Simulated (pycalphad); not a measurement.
CALPHAD calculation (pycalphad, COST 507 light-alloy database (1999)), 1 atm. These are 1990s assessments: newer ones move some temperatures and phases. Amounts are mole fractions of atoms.

Task: Give the equilibrium state of Mg-2.5Cu-9.73Al (at.%) at 530 K.

Result: HCP_A3, fraction 0.851, with <0.01 Cu, 3.6 Al at.%; QPHASE, fraction 0.111, with 18.8 Cu, 43.8 Al at.%; TAU, fraction 0.039, with 11.1 Cu, 48.4 Al at.%.

Task: Give the equilibrium state of Mg-2.5Cu-9.73Al (at.%) at 650 K.

Result: 
```
T = 650.00 K, P = 101325 Pa, N = 1 mol of atoms
G = -27306 J/mol, H = 7937 J/mol, S = 54.22 J/(mol K)  (SER reference)
chemical potentials (J/mol): Mg -25491, Cu -71928, Al -32210
phase             fraction      x(Mg)      x(Cu)      x(Al)
HCP_A3              0.8667     0.9550   3.35e-06     0.0450
QPHASE              0.1333     0.3750     0.1875     0.4375
```

Database names, with the compositions (at.%) that they take in these runs: QPHASE: Al 44 Mg 38 Cu 19; TAU: Al 47 Mg 40 Cu 11-13. HCP_A3 is hcp.
